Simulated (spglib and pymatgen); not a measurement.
A powder of TmMgAu is hexagonal.

Simulated powder pattern, Co Kα, λ = 1.79026 Å (kinematic, ideal powder, no thermal factors, no anomalous dispersion; the 18 strongest lines at most, above 1 %, up to 2θ = 90°):

```
2θ (°)  I/Imax (%)
------  ----------
27.69           52
30.30           26
32.08           15
38.09           69
41.51          100
42.88           15
48.98           39
50.63           36
52.68           22
57.19           15
59.76           13
60.55           13
66.10           17
74.77           24
78.57          9.0
79.86           28
81.48           12
83.69           11
```

**Question.** Index the lines and give the lattice centring and cell parameters.

**Answer.** Centring P, a = b = 7.4808 Å, c = 4.0348 Å, α = β = 90.00°, γ = 120.00°. Lines: 27.69° (1 1 -2 0), 30.30° (1 0 -1 1), 32.08° (2 0 -2 0), 38.09° (1 1 -2 1), 41.51° (2 0 -2 1), 42.88° (2 1 -3 0), 48.98° (3 0 -3 0), 50.63° (2 1 -3 1), 52.68° (0002), 57.19° (2 2 -4 0), 59.76° (3 1 -4 0), 60.55° (1 1 -2 2), 66.10° (3 1 -4 1), 74.77° (3 0 -3 2), 78.57° (4 1 -5 0), 79.86° (3 2 -5 1), 81.48° (2 2 -4 2), 83.69° (3 1 -4 2). The structure behind the pattern has space group P-62m (No. 189); the lines alone need not fix it.

Coordinates from mp-1206259 of the Materials Project (computed, not measured). (spglib and pymatgen; tolerance 0.01 Å.)
